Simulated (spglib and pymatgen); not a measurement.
Space group P-1 (No. 2); a = 7.3254 Å, b = 9.3108 Å, c = 12.2488 Å, α = 89.32°, β = 78.45°, γ = 70.29°

| atom | site | symmetry | x | y | z |
|---|---|---|---|---|---|
| K | 2i | 1 | 0.7816 | 0.2143 | 0.0024 |
| P | 2i | 1 | 0.0186 | 0.5678 | 0.1795 |
| P | 2i | 1 | 0.2875 | 0.1226 | 0.8197 |
| P | 2i | 1 | 0.1128 | 0.2368 | 0.6978 |
| P | 2i | 1 | 0.3367 | 0.3106 | 0.5694 |
| P | 2i | 1 | 0.2057 | 0.4102 | 0.2777 |
| P | 2i | 1 | 0.0115 | 0.6601 | 0.5959 |
| P | 2i | 1 | 0.5220 | 0.7329 | 0.1838 |
| P | 2i | 1 | 0.3109 | 0.0147 | 0.4052 |
| P | 2i | 1 | 0.3004 | 0.5388 | 0.6345 |
| P | 2i | 1 | 0.0326 | 0.1054 | 0.3421 |
| P | 2i | 1 | 0.7554 | 0.4971 | 0.1837 |
| P | 2i | 1 | 0.6092 | 0.2294 | 0.6345 |
| P | 2i | 1 | 0.5267 | 0.0875 | 0.2796 |
| P | 2i | 1 | 0.1216 | 0.1013 | 0.1638 |
| P | 2i | 1 | 0.3424 | 0.2054 | 0.1594 |

Q: List all atoms of the conventional cell.

A: 32 atoms, in fractional coordinates:

```
atom       x       y       z
----  ------  ------  ------
K     0.2184  0.7857  0.9976
K     0.7816  0.2143  0.0024
P     0.0186  0.5678  0.1795
P     0.9814  0.4322  0.8205
P     0.2875  0.1226  0.8197
P     0.7125  0.8774  0.1803
P     0.1128  0.2368  0.6978
P     0.8872  0.7632  0.3022
P     0.3367  0.3106  0.5694
P     0.6633  0.6894  0.4306
P     0.2057  0.4102  0.2777
P     0.7943  0.5898  0.7223
P     0.0115  0.6601  0.5959
P     0.9885  0.3399  0.4041
P     0.4780  0.2671  0.8162
P     0.5220  0.7329  0.1838
P     0.3109  0.0147  0.4052
P     0.6891  0.9853  0.5948
P     0.3004  0.5388  0.6345
P     0.6996  0.4612  0.3655
P     0.0326  0.1054  0.3421
P     0.9674  0.8946  0.6579
P     0.2446  0.5029  0.8163
P     0.7554  0.4971  0.1837
P     0.3908  0.7706  0.3655
P     0.6092  0.2294  0.6345
P     0.4733  0.9125  0.7204
P     0.5267  0.0875  0.2796
P     0.1216  0.1013  0.1638
P     0.8784  0.8987  0.8362
P     0.3424  0.2054  0.1594
P     0.6576  0.7946  0.8406
```

Coordinates from mp-1211471 of the Materials Project (computed, not measured). Worked out with spglib and pymatgen to 0.01 Å.
